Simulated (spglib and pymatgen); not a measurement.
**DyMg$_{2}$ in Fd-3m**

```cif
data_Dy8Mg16
_chemical_formula_sum 'Dy8 Mg16'
_space_group_name_H-M_alt 'Fd-3m :1'
_space_group_IT_number 227
_space_group_name_Hall 'F 4d 2 3 -1d'
_cell_length_a 8.49876
_cell_length_b 8.49876
_cell_length_c 8.49876
_cell_angle_alpha 90.000
_cell_angle_beta 90.000
_cell_angle_gamma 90.000
loop_
_atom_site_label
_atom_site_type_symbol
_atom_site_symmetry_multiplicity
_atom_site_Wyckoff_symbol
_atom_site_fract_x
_atom_site_fract_y
_atom_site_fract_z
_atom_site_occupancy
Dy1 Dy 8 b 0.50000 0.50000 0.50000 1
Mg1 Mg 16 c 0.12500 0.12500 0.12500 1
```

### Question
How many optical modes are there at Γ, of which symmetry, and which show in IR and Raman spectra?

### Answer
Point group m-3m, 6 atoms in the primitive cell, 18 modes. Γ = T2g + A2u + Eu + 3T1u + T2u. Acoustic: T1u. IR active: 2T1u. Raman active: T2g. Silent: A2u + Eu + T2u. (Labels as in phonopy's character tables, standard setting.)

Structure: Materials Project mp-1183802, relaxed with DFT. By spglib and pymatgen, symprec 0.01 Å.
